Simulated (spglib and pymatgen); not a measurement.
```yaml
crystal:
  lattice:
    - [0.00000, 5.69585, 5.69585]
    - [5.69585, 0.00000, 5.69585]
    - [5.69585, 5.69585, 0.00000]
  atoms:
    - { symbol: Rb, position: [0.75000, 0.75000, 0.75000] }
    - { symbol: Rb, position: [0.25000, 0.25000, 0.25000] }
    - { symbol: Na, position: [0.50000, 0.50000, 0.50000] }
    - { symbol: Tl, position: [0.00000, 0.00000, 0.00000] }
    - { symbol: Br, position: [0.75594, 0.24406, 0.24406] }
    - { symbol: Br, position: [0.24406, 0.75594, 0.75594] }
    - { symbol: Br, position: [0.24406, 0.75594, 0.24406] }
    - { symbol: Br, position: [0.75594, 0.24406, 0.75594] }
    - { symbol: Br, position: [0.24406, 0.24406, 0.75594] }
    - { symbol: Br, position: [0.75594, 0.75594, 0.24406] }
```

### Question
Give it as an XYZ file.

### Answer

```xyz
10
Lattice="0.0000 5.6959 5.6959 5.6959 0.0000 5.6959 5.6959 5.6959 0.0000" Properties=species:S:1:pos:R:3 pbc="T T T"
Rb     8.5438     8.5438     8.5438
Rb     2.8479     2.8479     2.8479
Na     5.6959     5.6959     5.6959
Tl     0.0000     0.0000     0.0000
Br     2.7803     5.6959     5.6959
Br     8.6114     5.6959     5.6959
Br     5.6959     2.7803     5.6959
Br     5.6959     8.6114     5.6959
Br     5.6959     5.6959     2.7803
Br     5.6959     5.6959     8.6114
```

Structure: Materials Project mp-1114011, relaxed with DFT. Worked out with spglib and pymatgen to 0.01 Å.
